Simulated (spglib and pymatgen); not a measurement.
**Yb₂Sn₂O₇ structure problem**

Space group Fd-3m, origin choice 1 (No. 227); a = b = c = 10.537 Å, α = β = γ = 90.00°

| atom | site | symmetry | x | y | z |
|---|---|---|---|---|---|
| Yb | 16c | .-3m | 0.1250 | 0.1250 | 0.1250 |
| Sn | 16d | .-3m | 0.6250 | 0.6250 | 0.6250 |
| O | 8a | -43m | 0.0000 | 0.0000 | 0.0000 |
| O | 48f | 2.mm | 0.0000 | 0.0000 | 0.2889 |

Q: List the spots of the zero-order Laue zone for the beam along [001].

A: one of each Friedel pair, out to 0.54 1/Å (kinematic intensities, thin crystal, no double diffraction; above 0.5 % of the strongest):

| hkl | g (1/Å) | d (Å) | I (%) |
|---|---|---|---|
| 400 | 0.380 | 2.634 | 42 |
| 040 | 0.380 | 2.634 | 42 |
| 440 | 0.537 | 1.863 | 100 |
| 4 -4 0 | 0.537 | 1.863 | 100 |

Structure: Materials Project mp-20342, relaxed with DFT. Worked out with spglib and pymatgen to 0.01 Å.
